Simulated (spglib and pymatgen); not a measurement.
Space group Pnma (No. 62); a = 12.3725 Å, b = 4.0420 Å, c = 14.6154 Å, α = 90.00°, β = 90.00°, γ = 90.00°

```
atom  site  symmetry       x       y       z
----  ----  --------  ------  ------  ------
Eu      4c       .m.  0.2400  0.7500  0.3338
Lu      4c       .m.  0.0603  0.7500  0.1115
Lu      4c       .m.  0.4163  0.2500  0.0973
Se      4c       .m.  0.0281  0.2500  0.7149
Se      4c       .m.  0.2046  0.2500  0.1695
Se      4c       .m.  0.1283  0.2500  0.4689
Se      4c       .m.  0.4087  0.2500  0.4238
```

Problem. Do the factor-group analysis of the Γ-point phonons.

Solution. Point group mmm, 28 atoms in the primitive cell, 84 modes. Γ = 14Ag + 7B1g + 14B2g + 7B3g + 7Au + 14B1u + 7B2u + 14B3u. Acoustic: B1u + B2u + B3u. IR active: 13B1u + 6B2u + 13B3u. Raman active: 14Ag + 7B1g + 14B2g + 7B3g. Silent: 7Au. (Labels as in phonopy's character tables, standard setting.)

Problem. Which tensor components does the point group allow?

Solution. 
```
Quantity                                                                               Result
------------------------  -------------------------------------------------------------------
Point group                                                                               mmm
Centre of inversion                                                                       yes
Chiral (Sohncke) group                                                                     no
Spontaneous polarisation                                                            forbidden
Dielectric tensor                                       3 independent; non-zero ε11, ε22, ε33
Piezoelectric tensor                                                                 all zero
Elastic tensor            9 independent; non-zero C11, C12, C13, C22, C23, C33, C44, C55, C66
```

(Cartesian frame: a along x, b in the xy plane; Voigt indices.)

The structure is the DFT-relaxed one (GGA, GGA+U or r2SCAN) of Materials Project entry mp-645692. By spglib and pymatgen, symprec 0.01 Å.
